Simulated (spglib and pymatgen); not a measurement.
```cif
data_H2La4Li2O6
_chemical_formula_sum 'Li2 La4 H2 O6'
_space_group_name_H-M_alt 'Immm'
_space_group_IT_number 71
_space_group_name_Hall '-I 2 2'
_cell_length_a 3.58170
_cell_length_b 3.79839
_cell_length_c 12.93058
_cell_angle_alpha 90.000
_cell_angle_beta 90.000
_cell_angle_gamma 90.000
loop_
_atom_site_label
_atom_site_type_symbol
_atom_site_symmetry_multiplicity
_atom_site_Wyckoff_symbol
_atom_site_fract_x
_atom_site_fract_y
_atom_site_fract_z
_atom_site_occupancy
Li1 Li 2 a 0.00000 0.00000 0.00000 1
La1 La 4 i 0.00000 0.00000 0.36345 1
H1 H 2 b 0.50000 0.00000 0.00000 1
O1 O 2 d 0.00000 0.50000 0.00000 1
O2 O 4 i 0.00000 0.00000 0.17723 1
```

### Question
Describe the stacking of atomic layers parallel to (011) and the surface mesh of an ideal cut.

### Answer
Surface mesh 3.582 Å × 6.972 Å, angle 104.9°, area 24.14 Å². The stacking repeats (up to a lateral shift) every 3.644 Å. Layers (atoms within 0.1 Å grouped), per mesh:

```tsv
layer	height (Å)	atoms	gap to next (Å)
1	0.00	O	0.65
2	0.65	H Li	0.65
3	1.29	O	0.68
4	1.97	La	0.50
5	2.47	O	0.50
6	2.97	La	0.68
```

The structure is the DFT-relaxed one (GGA, GGA+U or r2SCAN) of Materials Project entry mp-24148. Worked out with spglib and pymatgen to 0.01 Å.
